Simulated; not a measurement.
Process, species as SMILES: CC(C)C[SiH2]Cl + 3 C (CH4) + [SiH4] (SiH4) -> 3 CC (C2H6) + C[SiH3] [methylsilane] + [SiH3]Cl [chlorosilane]
Structures are relaxed separately at B3LYP-D3(BJ)/def2-TZVP, one conformer each, not searched for the lowest.
Geometry of the first species:
```xyz
17

C     -2.0460     0.6285    -0.4739
C     -1.3294    -0.6487    -0.0352
C     -2.3347    -1.7047     0.4266
C     -0.2901    -0.3764     1.0660
Si     1.1027     0.7992     0.6489
Cl     1.9803     0.2274    -1.1454
H     -2.7965     0.4098    -1.2354
H     -1.3550     1.3612    -0.8940
H     -2.5560     1.0976     0.3723
H     -0.7955    -1.0493    -0.9025
H     -1.8327    -2.6310     0.7130
H     -2.8996    -1.3487     1.2926
H     -3.0496    -1.9394    -0.3649
H     -0.7907     0.0262     1.9566
H      0.1699    -1.3190     1.3798
H      2.1521     0.7502     1.6894
H      0.6518     2.1959     0.4790
```
Charge 0, spin multiplicity 1.

Property: bond separation energy (electronic energy difference), in eV. Correlated levels leave the core frozen unless marked. Spin-orbit coupling is left out. Non-relativistic. CBS marks a two-point X^-3 extrapolation of the correlation energy; Hartree-Fock from the larger set. [CCSD(T)-MP2]/basis is that difference in the basis named.

RI-MP2/CBS(cc-pV(T+d)Z,cc-pV(Q+d)Z)+[CCSD(T)-MP2]/cc-pV(T+d)Z gives 0.36 eV.

**Question.** Another calculation gave 0.27 eV. Which level was it?
(A) B2GP-PLYP/def2-TZVPD
(B) BHLYP/def2-TZVPD
(C) SVWN5/def2-TZVPD

**Answer.** A, B2GP-PLYP/def2-TZVPD. The others give 0.40 (SVWN5), 0.13 (BHLYP) eV.
